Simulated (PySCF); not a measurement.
C₂H₄ClFSi₂. Atoms are numbered in the order given.

```xyz
10

F      2.2902     0.7047     0.7748
Si     1.4063    -0.1536    -0.2926
Cl     1.4688    -2.1377     0.2661
C     -0.3198     0.4297    -0.2319
C     -1.4903     0.8284    -0.2161
Si    -3.2372     1.4189    -0.1820
H      2.0122     0.0112    -1.6428
H     -4.0410     0.6192    -1.1657
H     -3.2710     2.8719    -0.5572
H     -3.7896     1.2341     1.2012
```

The structure is a stationary point at PBE-D3(BJ)/def2-SVP. The structure was generated by enumeration; whether it is a known compound was not checked.

Vertical ionisation energy (IE) and electron affinity (EA) in eV. Rows of orbital energies are one-electron estimates. Where ΔSCF, EOM or ADC give a negative EA the extra electron is unbound and the value depends on the basis.

```
level                                              IE    EA
-----------------------------------------------  ----  ----
−ε(HOMO), −ε(LUMO), CAM-B3LYP/def2-TZVP (PySCF)  9.94  0.36
−ε(HOMO), −ε(LUMO), PBE/def2-TZVP (PySCF)        7.43  2.37
```
